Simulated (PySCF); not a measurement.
Isomers of C2H3NO. Gas-phase values, no solvent. One relaxed conformer stands for each flexible species; it need not be the lowest. Strings in code marks are SMILES.

All values below come from PBE-D3(BJ)/def2-TZVP // B3LYP-D3(BJ)/def2-TZVP run with PySCF. All candidates: neutral, multiplicity 1. 

* **HOMO–LUMO gap**: 3.31 eV
* **HOMO**: -5.55 eV
* **LUMO**: -2.24 eV

### Question
Identify which member has these values.
(A) `C=NC=O` (C–N–C–O torsion 67°)
(B) `[H]/N=C1/CO1`
(C) `COC#N`
(D) `NC=C=O`

### Answer
D, `NC=C=O`. The others give `COC#N`: 6.49 eV, -7.10 eV, -0.61 eV; `C=NC=O` (C–N–C–O torsion 67°): 3.47 eV, -6.17 eV, -2.71 eV; `[H]/N=C1/CO1`: 5.99 eV, -6.66 eV, -0.67 eV
